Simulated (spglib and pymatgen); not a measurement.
```yaml
crystal:
  lattice:
    - [6.23951, 0.00000, 0.00000]
    - [-3.11975, 5.40357, 0.00000]
    - [0.00000, 0.00000, 6.86027]
  atoms:
    - { symbol: Ca, position: [0.00000, 0.00000, 0.73505] }
    - { symbol: Ca, position: [0.00000, 0.00000, 0.26495] }
    - { symbol: Ca, position: [0.66667, 0.33333, 0.50000] }
    - { symbol: Ca, position: [0.33333, 0.66667, 0.50000] }
    - { symbol: Mg, position: [0.44633, 0.44633, 0.00000] }
    - { symbol: Mg, position: [0.00000, 0.55367, 0.00000] }
    - { symbol: Mg, position: [0.55367, 0.00000, 0.00000] }
    - { symbol: H, position: [0.38872, 0.38872, 0.72366] }
    - { symbol: H, position: [0.00000, 0.61128, 0.27634] }
    - { symbol: H, position: [0.61128, 0.00000, 0.72366] }
    - { symbol: H, position: [0.38872, 0.38872, 0.27634] }
    - { symbol: H, position: [0.00000, 0.61128, 0.72366] }
    - { symbol: H, position: [0.61128, 0.00000, 0.27634] }
    - { symbol: H, position: [0.73724, 0.73724, 0.50000] }
    - { symbol: H, position: [0.00000, 0.26276, 0.50000] }
    - { symbol: H, position: [0.26276, 0.00000, 0.50000] }
    - { symbol: H, position: [0.77066, 0.77066, 0.00000] }
    - { symbol: H, position: [0.00000, 0.22934, 0.00000] }
    - { symbol: H, position: [0.22934, 0.00000, 0.00000] }
    - { symbol: H, position: [0.66667, 0.33333, 0.00000] }
    - { symbol: H, position: [0.33333, 0.66667, 0.00000] }
```

Problem. Write the same structure as an XYZ file.

Solution. 
```xyz
21
Lattice="6.2395 0.0000 0.0000 -3.1198 5.4036 0.0000 0.0000 0.0000 6.8603" Properties=species:S:1:pos:R:3 pbc="T T T"
Ca     0.0000     0.0000     5.0426
Ca     0.0000     0.0000     1.8176
Ca     3.1198     1.8012     3.4301
Ca     0.0000     3.6024     3.4301
Mg     1.3924     2.4118     0.0000
Mg    -1.7273     2.9918     0.0000
Mg     3.4546     0.0000     0.0000
H      1.2127     2.1005     4.9645
H     -1.9070     3.3031     1.8958
H      3.8141     0.0000     4.9645
H      1.2127     2.1005     1.8958
H     -1.9070     3.3031     4.9645
H      3.8141     0.0000     1.8958
H      2.3000     3.9837     3.4301
H     -0.8197     1.4198     3.4301
H      1.6395     0.0000     3.4301
H      2.4043     4.1643     0.0000
H     -0.7155     1.2393     0.0000
H      1.4310     0.0000     0.0000
H      3.1198     1.8012     0.0000
H      0.0000     3.6024     0.0000
```

Structure: Materials Project mp-643070, relaxed with DFT. Analysis: spglib and pymatgen, 0.01 Å.
